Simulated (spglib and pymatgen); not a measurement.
Space group F-43m (No. 216); a = b = c = 11.0198 Å, α = β = γ = 90.00°

```csv
atom,site,symmetry,x,y,z
Ta,16e,.3m,0.5975,0.5975,0.5975
Ga,4a,-43m,0.0000,0.0000,0.0000
Te,16e,.3m,0.8630,0.8630,0.8630
Se,16e,.3m,0.3695,0.3695,0.3695
```

**Question.** Compute the powder pattern for Cu Kα radiation (λ = 1.54184 Å).

**Answer.** Simulated powder pattern, Cu Kα, λ = 1.54184 Å (kinematic, ideal powder, no thermal factors, no anomalous dispersion; the 30 strongest lines at most, above 1 %, up to 2θ = 90°):

| 2θ (°) | d (Å) | I/Imax (%) | hkl |
|---|---|---|---|
| 13.92 | 6.362 | 81 | (111) |
| 16.09 | 5.510 | 16 | (200) |
| 22.82 | 3.896 | 8.7 | (220) |
| 26.83 | 3.323 | 38 | (311) |
| 28.05 | 3.181 | 5.9 | (222) |
| 32.50 | 2.755 | 100 | (400) |
| 35.51 | 2.528 | 35 | (331) |
| 40.09 | 2.249 | 50 | (422) |
| 42.63 | 2.121 | 56 | (511)+(333) |
| 46.62 | 1.948 | 73 | (440) |
| 49.64 | 1.837 | 7.0 | (442)+(600) |
| 52.52 | 1.742 | 2.1 | (620) |
| 55.30 | 1.661 | 8.9 | (622) |
| 57.98 | 1.591 | 16 | (444) |
| 59.95 | 1.543 | 21 | (551)+(711) |
| 60.59 | 1.528 | 3.7 | (640) |
| 63.14 | 1.473 | 17 | (642) |
| 65.01 | 1.435 | 12 | (731)+(553) |
| 68.06 | 1.377 | 6.1 | (800) |
| 69.87 | 1.346 | 12 | (733) |
| 72.83 | 1.299 | 31 | (822)+(660) |
| 74.58 | 1.272 | 7.5 | (555)+(751) |
| 75.16 | 1.264 | 7.0 | (662) |
| 77.47 | 1.232 | 10 | (840) |
| 79.19 | 1.210 | 3.8 | (911)+(753) |
| 79.76 | 1.202 | 5.1 | (842) |
| 82.03 | 1.175 | 5.2 | (664) |
| 83.73 | 1.155 | 3.5 | (931) |
| 86.54 | 1.125 | 12 | (844) |
| 88.22 | 1.108 | 7.0 | (933)+(755) |

The structure is the DFT-relaxed one (GGA, GGA+U or r2SCAN) of Materials Project entry mp-1104454. By spglib and pymatgen, symprec 0.01 Å.
